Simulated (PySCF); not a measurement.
Gas-phase reaction: 2 Al + 6 F = Al₂F₆

Method: PySCF energies plus ideal-gas RRHO corrections (1 bar). The comparison is the NASA 1993 polynomial table, which mixes measured and estimated data. After a fit of one offset per element over all species, the range-separated, M06-2X, PBE0/def2-QZVP and CCSD(T)/def2-TZVPP enthalpies, where run, lie to one side of the table for Al₂F₆ (+36 kJ/mol): a fault of the table's entry, another state or a shared error of the levels is possible; this was not checked at source. S°(298 K) at PBE0/def2-TZVP differs from the NASA 1993 table for Al₂F₆ (+7 J/mol/K); whether the harmonic model or the table's entry is off was not settled. † marks an energy on the PBE0/def2-TZVP geometry and frequencies; other levels use their own. MP2 freezes the core. 6-31G* has spherical d functions here. Open shells (unrestricted): Al (multiplicity 2, electronic degeneracy 6), F (multiplicity 2, electronic degeneracy 6); the rest are closed-shell singlets. Spin-orbit splitting is ignored; it lowers the true energy and changes the entropy of Al, F. B3LYP is the form with VWN-RPA correlation. MP2 isn't extrapolated to the basis-set limit; its ΔH°(298 K) is -3743.7 kJ in def2-SVP and -3875.1 kJ in def2-TZVPP. The harmonic model lacks anharmonicity and excited electronic states, which grow with temperature; levels with a mode under 35 cm⁻¹ are left out. Soft modes under 120 cm⁻¹ make the harmonic entropy rough for Al₂F₆. The table's entry may be an old estimate for Al₂F₆ (not checked at source).

| level | ΔH°(298 K), kJ | minus table | ΔG°(1200 K), kJ |
|---|---|---|---|
| table | -3769.4 | - | -2681.6 |
| B3LYP/6-31G* | -3658.1 | 111.3 | -2569.1 |
| B3LYP/def2-TZVP† | -3630.1 | 139.3 | -2545.2 |
| HF/6-31G* | -2833.4 | 936.0 | -1735.8 |
| HF/def2-TZVP† | -2843.5 | 925.9 | -1758.6 |
| M06-2X/def2-TZVP† | -3745.1 | 24.3 | -2660.2 |
| MP2/def2-SVP† | -3743.7 | 25.7 | -2658.8 |
| LDA/def2-TZVP† | -4222.9 | -453.5 | -3138.0 |
| ωB97M-V/def2-TZVP† | -3712.7 | 56.7 | -2627.8 |
